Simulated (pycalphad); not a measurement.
Computed with pycalphad from the COST 507 light-alloy database (1999), at 1 atm. These are 1990s assessments: newer ones move some temperatures and phases. Amounts are mole fractions of atoms. Kinetics are ignored, which matters at the lower temperatures.

Question: Give the equilibrium state of Ti-7.6Ta (at.%) at 700 K.

Answer: 
```
T = 700.00 K, P = 101325 Pa, N = 1 mol of atoms
G = -27493 J/mol, H = 11725 J/mol, S = 56.03 J/(mol K)  (SER reference)
chemical potentials (J/mol): Ti -26870, Ta -35066
phase             fraction      x(Ti)      x(Ta)
HCP_A3              0.9289     0.9802     0.0198
BCC_A2              0.0711     0.1893     0.8107
```

BCC_A2 is bcc; HCP_A3 is hcp.
